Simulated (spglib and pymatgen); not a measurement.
Zn₃(GaTe₃)₂: one structure

```yaml
crystal:
  lattice:
    - [6.88509, -3.03190, 0.00000]
    - [6.88509, 3.03190, 0.00000]
    - [-2.86982, 0.00000, 8.17547]
  atoms:
    - { symbol: Zn, position: [0.66964, 0.00770, 0.67452] }
    - { symbol: Zn, position: [0.99230, 0.33036, 0.32548] }
    - { symbol: Zn, position: [0.36365, 0.63635, 0.50000] }
    - { symbol: Ga, position: [0.65508, 0.01292, 0.16284] }
    - { symbol: Ga, position: [0.98708, 0.34492, 0.83716] }
    - { symbol: Te, position: [0.94161, 0.74529, 0.92519] }
    - { symbol: Te, position: [0.25471, 0.05839, 0.07481] }
    - { symbol: Te, position: [0.56809, 0.43421, 0.76986] }
    - { symbol: Te, position: [0.56579, 0.43191, 0.23014] }
    - { symbol: Te, position: [0.25102, 0.08230, 0.58367] }
    - { symbol: Te, position: [0.91770, 0.74898, 0.41633] }
```

Compute the reciprocal basis b1, b2, b3 (a_i·b_j = 2π δ_ij).

rows in 1/Å:
```
 0.4563  -1.0362   0.1602
 0.4563   1.0362   0.1602
 0.0000   0.0000   0.7685
```

Zone volume 0.7267 Å⁻³.

Reduce the Γ-centred 4×4×3 Monkhorst–Pack mesh by symmetry and time reversal: how many points are left?

17 of 48.

Structure: Materials Project mp-1215666, relaxed with DFT. Worked out with spglib and pymatgen to 0.01 Å.
